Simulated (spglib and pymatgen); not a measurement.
Space group R3m, hexagonal axes (No. 160); a = 2.836 Å, b = 2.836 Å, c = 27.802 Å, α = 90.00°, β = 90.00°, γ = 120.00°

| atom | site | symmetry | x | y | z |
|---|---|---|---|---|---|
| Ag | 3a | 3m | 0.0000 | 0.0000 | 0.9979 |
| Pd | 3a | 3m | 0.0000 | 0.0000 | 0.5017 |
| Pd | 3a | 3m | 0.0000 | 0.0000 | 0.2489 |
| Au | 3a | 3m | 0.0000 | 0.0000 | 0.7515 |

Task: Generate every atomic position in the conventional cell.

Result: 12 atoms, in fractional coordinates:

```
atom       x       y       z
----  ------  ------  ------
Ag    0.0000  0.0000  0.9979
Ag    0.3333  0.6667  0.6646
Ag    0.6667  0.3333  0.3312
Pd    0.0000  0.0000  0.5017
Pd    0.3333  0.6667  0.1684
Pd    0.6667  0.3333  0.8350
Pd    0.0000  0.0000  0.2489
Pd    0.3333  0.6667  0.9156
Pd    0.6667  0.3333  0.5822
Au    0.0000  0.0000  0.7515
Au    0.3333  0.6667  0.4182
Au    0.6667  0.3333  0.0848
```

Structure: Materials Project mp-1229031, relaxed with DFT. Analysis: spglib and pymatgen, 0.01 Å.
